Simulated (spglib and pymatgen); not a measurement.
## LaMg₄Cu in P-62m

Space group P-62m (No. 189); a = b = 10.3685 Å, c = 4.4779 Å, α = β = 90.00°, γ = 120.00°

```csv
atom,site,symmetry,x,y,z
La,3f,m2m,0.0000,0.4070,0.0000
Mg,6k,m..,0.2960,0.4809,0.5000
Mg,3g,m2m,0.8350,0.8350,0.5000
Mg,3f,m2m,0.2526,0.2526,0.0000
Cu,1a,-62m,0.0000,0.0000,0.0000
Cu,2c,-6..,0.3333,0.6667,0.0000
```

### Question
How many optical modes are there at Γ, of which symmetry, and which show in IR and Raman spectra?

### Answer
Point group -6m2, 18 atoms in the primitive cell, 54 modes. Γ = 5A1' + 5A2' + 13E' + 2A1'' + 6A2'' + 5E''. Acoustic: E' + A2''. IR active: 12E' + 5A2''. Raman active: 5A1' + 12E' + 5E''. Silent: 5A2' + 2A1''. (Labels as in phonopy's character tables, standard setting.)

### Question
Can this crystal be polar, piezoelectric or chiral, and how many independent tensor components has it?

### Answer
```
Quantity                                                                                Value
------------------------  -------------------------------------------------------------------
Point group                                                                              -6m2
Centre of inversion                                                                        no
Chiral (Sohncke) group                                                                     no
Spontaneous polarisation                                                            forbidden
Dielectric tensor                                       2 independent; non-zero ε11, ε22, ε33
Piezoelectric tensor                                    1 independent; non-zero d11, d12, d26
Elastic tensor            5 independent; non-zero C11, C12, C13, C22, C23, C33, C44, C55, C66
```

(Cartesian frame: a along x, b in the xy plane; Voigt indices.)

The structure is the DFT-relaxed one (GGA, GGA+U or r2SCAN) of Materials Project entry mp-567932. Worked out with spglib and pymatgen to 0.01 Å.
